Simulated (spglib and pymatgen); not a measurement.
```cif
data_Cu8Ga14Y6
_chemical_formula_sum 'Y6 Ga14 Cu8'
_space_group_name_H-M_alt 'C2/m'
_space_group_IT_number 12
_space_group_name_Hall '-C 2y'
_cell_length_a 15.48063
_cell_length_b 4.13322
_cell_length_c 9.41730
_cell_angle_alpha 90.000
_cell_angle_beta 127.371
_cell_angle_gamma 90.000
loop_
_space_group_symop_operation_xyz
  'x, y, z'
  '-x, -y, -z'
  '-x, y, -z'
  'x, -y, z'
  'x+1/2, y+1/2, z'
  '-x+1/2, -y+1/2, -z'
  '-x+1/2, y+1/2, -z'
  'x+1/2, -y+1/2, z'
loop_
_atom_site_label
_atom_site_type_symbol
_atom_site_symmetry_multiplicity
_atom_site_Wyckoff_symbol
_atom_site_fract_x
_atom_site_fract_y
_atom_site_fract_z
_atom_site_occupancy
Y1 Y 4 i 0.30860 0.00000 0.29901 1
Y2 Y 2 a 0.00000 0.00000 0.00000 1
Ga1 Ga 4 i 0.13809 0.00000 0.41692 1
Ga2 Ga 4 i 0.36301 0.50000 0.13484 1
Ga3 Ga 2 c 0.50000 0.50000 0.50000 1
Ga4 Ga 4 i 0.15865 0.50000 0.27727 1
Cu1 Cu 4 i 0.00403 0.50000 0.29778 1
Cu2 Cu 4 i 0.16018 0.50000 0.02041 1
```

**Question.** Do the factor-group analysis of the Γ-point phonons.

**Answer.** Point group 2/m, 14 atoms in the primitive cell, 42 modes. Γ = 12Ag + 6Bg + 8Au + 16Bu. Acoustic: Au + 2Bu. IR active: 7Au + 14Bu. Raman active: 12Ag + 6Bg. Silent: none. (Labels as in phonopy's character tables, standard setting.)

Coordinates from mp-1216128 of the Materials Project (computed, not measured). Analysis: spglib and pymatgen, 0.01 Å.
